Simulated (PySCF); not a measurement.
Gas-phase reaction: 2 CH2OH + 2 C3H4 (propyne) = 2 CH3CO (acetyl) + C4H8 (trans-2-butene)

Energies from PySCF (xtb for GFN2), thermal terms from the rigid-rotor harmonic-oscillator model, ideal gas at 1 bar. The comparison is the NASA 1993 polynomial table, which mixes measured and estimated data. † marks an energy on the PBE0/def2-TZVP geometry and frequencies; other levels use their own. CCSD(T) freezes the core. Open shells (unrestricted): CH2OH (multiplicity 2), CH3CO (acetyl) (multiplicity 2); the rest are closed-shell singlets. GFN2 has no spin-polarisation term. B3LYP is the form with VWN-RPA correlation. No R ln 2 is added for the mirror-image form of CH2OH. CCSD(T) isn't extrapolated to the basis-set limit. The harmonic model lacks anharmonicity and excited electronic states, which grow with temperature; levels with a mode under 35 cm⁻¹ are left out. Internal rotation in CH2OH, CH3CO (acetyl), C4H8 (trans-2-butene) is treated as a harmonic vibration of one conformer, which makes the entropy rough. The table's entry may be an old estimate for CH2OH, CH3CO (acetyl), C4H8 (trans-2-butene) (not checked at source).

ΔH° and ΔS° at 298 K: table -407 kJ, -155 J/K; B3LYP/def2-TZVP† -377 kJ, -146 J/K; CCSD(T)/def2-SVP† -420 kJ, -146 J/K; GFN2-xTB -313 kJ, -145 J/K; M06-2X/def2-TZVP† -364 kJ, -146 J/K.

Question: With the heat capacities included, give log10 K at 500, 600, 800, 1000, 1800 K for each.

Answer: 
| T (K) | table | B3LYP/def2-TZVP† | CCSD(T)/def2-SVP† | GFN2-xTB | M06-2X/def2-TZVP† |
|---|---|---|---|---|---|
| 500 | 34.3 | 31.6 | 36.1 | 24.9 | 30.2 |
| 600 | 27.1 | 25.0 | 28.7 | 19.4 | 23.8 |
| 800 | 18.1 | 16.7 | 19.5 | 12.5 | 15.8 |
| 1000 | 12.7 | 11.7 | 14.0 | 8.3 | 11.0 |
| 1800 | 3.1 | 3.0 | 4.2 | 1.1 | 2.6 |
Ten kJ in ΔG° is worth 1.04 decades in K at 500 K and 0.29 at 1800 K. Holding ΔH° and ΔS° at their 298 K values would give 3.7 (table), 3.3 (B3LYP/def2-TZVP†), 4.5 (CCSD(T)/def2-SVP†) at 1800 K.
